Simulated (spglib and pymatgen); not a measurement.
# Ho₂Fe₅Co₁₂: one structure

Space group P6₃/mmc (No. 194); a = b = 8.3536 Å, c = 8.1194 Å, α = β = 90.00°, γ = 120.00°

```
atom  site  symmetry       x       y       z
----  ----  --------  ------  ------  ------
Ho      2b      -6m2  0.0000  0.0000  0.2500
Ho      2d      -6m2  0.6667  0.3333  0.2500
Fe      4f       3m.  0.3333  0.6667  0.1063
Fe      6g     .2/m.  0.5000  0.5000  0.5000
Co     12j       m..  0.0457  0.3725  0.2500
Co     12k       .m.  0.3280  0.1640  0.0175
```

Primitive lattice vectors (Å):
```
 8.3536   0.0000   0.0000
-4.1768   7.2345   0.0000
 0.0000   0.0000   8.1194
```

Compute the reciprocal basis b1, b2, b3 (a_i·b_j = 2π δ_ij).

rows in 1/Å:
```
0.7521  0.4343  0.0000
0.0000  0.8685  0.0000
0.0000  0.0000  0.7738
```

Zone volume 0.5055 Å⁻³.

How many irreducible k-points remain of a Γ-centred 6×6×4 mesh, with time reversal?

21 of 144.

The structure is the DFT-relaxed one (GGA, GGA+U or r2SCAN) of Materials Project entry mp-1197249. (spglib and pymatgen; tolerance 0.01 Å.)
